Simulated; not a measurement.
Trial structure: [Ga(Me)2Cl]+, ligands placed rigidly round Ga1: trigonal planar.

```xyz
10

Ga    -0.3652    -0.6317    -0.0044
C      1.6771    -0.6317    -0.0044
H      2.0455     0.3067    -0.4282
H      2.0916    -1.4619    -0.5781
H      2.0423    -0.6951     1.0243
C     -1.3863     1.1369    -0.0044
H     -0.9486     1.8148    -0.7425
H     -1.2938     1.6123     0.9759
H     -2.4447     1.0046    -0.2339
Cl    -1.4178    -2.4549    -0.0044
```
Charge +1, spin multiplicity 2.

Task: What does the optimisation end at, by PBE0/def2-TZVP, unrestricted as run?

Result: After 26 energy evaluations the energy has fallen by 8.60 kcal/mol and the intended bonds are there, in a shape that is planar with angles of 105°, 108° and 148°. The end point (Cs): minimum.

Final geometry:
Bonds (Å): Ga1–C2 2.248, Ga1–C6 1.947, Ga1–Cl10 2.074, C2–H3 1.085, C2–H4 1.089, C2–H5 1.089, C6–H7 1.090, C6–H8 1.090, C6–H9 1.092; angles (°): C2–Ga1–C6 107.5, C2–Ga1–Cl10 104.5, C6–Ga1–Cl10 148.0, Ga1–C2–H3 102.5, Ga1–C2–H4 97.5, Ga1–C2–H5 97.4, H3–C2–H4 117.8, H3–C2–H5 117.8, H4–C2–H5 116.9, Ga1–C6–H7 108.5, Ga1–C6–H8 108.6, Ga1–C6–H9 105.9, H7–C6–H8 110.9, H7–C6–H9 111.4, H8–C6–H9 111.4.

At the end point <S²> = 0.76. Bonds are judged by distance (1.2 times the sum of covalent radii, 1.32 for bridging hydrogen, 1.5 where pieces are held stiffly; atoms across a flat four-ring of two O, N, S or halogen bridges, and doubly bridged s-block atoms, are not joined).
